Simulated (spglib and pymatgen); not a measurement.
**K(SnAu$_{2}$)$_{2}$ structure problem**

This cell was written in a non-standard basis with a shifted origin.

```cif
data_Au8K2Sn4
_chemical_formula_sum 'Au8 K2 Sn4'
_space_group_name_H-M_alt 'P 1'
_space_group_IT_number 1
_cell_length_a 9.05436
_cell_length_b 14.92433
_cell_length_c 8.43360
_cell_angle_alpha 106.412
_cell_angle_beta 90.000
_cell_angle_gamma 24.491
loop_
_space_group_symop_operation_xyz
  'x, y, z'
loop_
_atom_site_label
_atom_site_type_symbol
_atom_site_fract_x
_atom_site_fract_y
_atom_site_fract_z
_atom_site_occupancy
Au1 Au 0.51053 0.31136 0.18112 1
Au2 Au 0.90669 0.91520 0.81422 1
Au3 Au 0.54877 0.29224 0.50274 1
Au4 Au 0.61433 0.91520 0.31422 1
Au5 Au 0.84113 0.29224 0.00274 1
Au6 Au 0.63345 0.89608 0.97348 1
Au7 Au 0.94493 0.89608 0.47348 1
Au8 Au 0.82201 0.31136 0.68112 1
K1 K 0.72773 0.60372 0.74289 1
K2 K 0.72773 0.60372 0.24289 1
Sn1 Sn 0.51253 0.31892 0.85049 1
Sn2 Sn 0.79733 0.31892 0.35049 1
Sn3 Sn 0.94293 0.88852 0.13529 1
Sn4 Sn 0.65813 0.88852 0.63529 1
```

Q: Determine the space group and list the independent atoms.

A: Tetragonal, point group -42m, Pearson symbol tI28; the primitive cell holds 14 atoms. Sites, in one of the equivalent choices of origin:

Space group I-4c2 (No. 120); a = 9.0544 Å, b = 9.0544 Å, c = 8.4336 Å, α = 90.00°, β = 90.00°, γ = 90.00°

| atom | site | symmetry | x | y | z |
|---|---|---|---|---|---|
| K | 4d | 2.22 | 0.0000 | 0.5000 | 0.0000 |
| Sn | 8e | ..2 | 0.3576 | 0.3576 | 0.2500 |
| Au | 16i | 1 | 0.1462 | 0.1557 | 0.0844 |

The structure is the DFT-relaxed one (GGA, GGA+U or r2SCAN) of Materials Project entry mp-30402. Worked out with spglib and pymatgen to 0.01 Å.
